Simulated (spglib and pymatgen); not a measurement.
**CsLiWO$_{4}$ in I-4**

Space group I-4 (No. 82); a = 5.997 Å, b = 5.997 Å, c = 8.817 Å, α = 90.00°, β = 90.00°, γ = 90.00°

```
atom  site  symmetry       x       y       z
----  ----  --------  ------  ------  ------
Cs      2a      -4..  0.0000  0.0000  0.0000
Li      2c      -4..  0.0000  0.5000  0.2500
W       2b      -4..  0.0000  0.0000  0.5000
O       8g         1  0.0393  0.2449  0.3821
```

Task: Describe the stacking of atomic layers parallel to (110) and the surface mesh of an ideal cut.

Result: Surface mesh 6.117 Å × 6.117 Å, angle 92.2°, area 37.39 Å². The stacking repeats (up to a lateral shift) every 4.241 Å. Layers (atoms within 0.1 Å grouped), per mesh:

```tsv
layer	height (Å)	atoms	formal charge	gap to next (Å)
1	0.00	O	-2	0.33
2	0.33	O	-2	0.87
3	1.21	Cs W	+7	0.87
4	2.08	O	-2	0.33
5	2.41	O	-2	0.91
6	3.33	Li	+1	0.91
```

With formal charges Cs +1, Li +1, W +6, O -2: every repeat unit of whole layers carries a dipole, Tasker type III (polar); the ideal cut needs charge compensation.

Structure: Materials Project mp-1178391, relaxed with DFT. By spglib and pymatgen, symprec 0.01 Å.
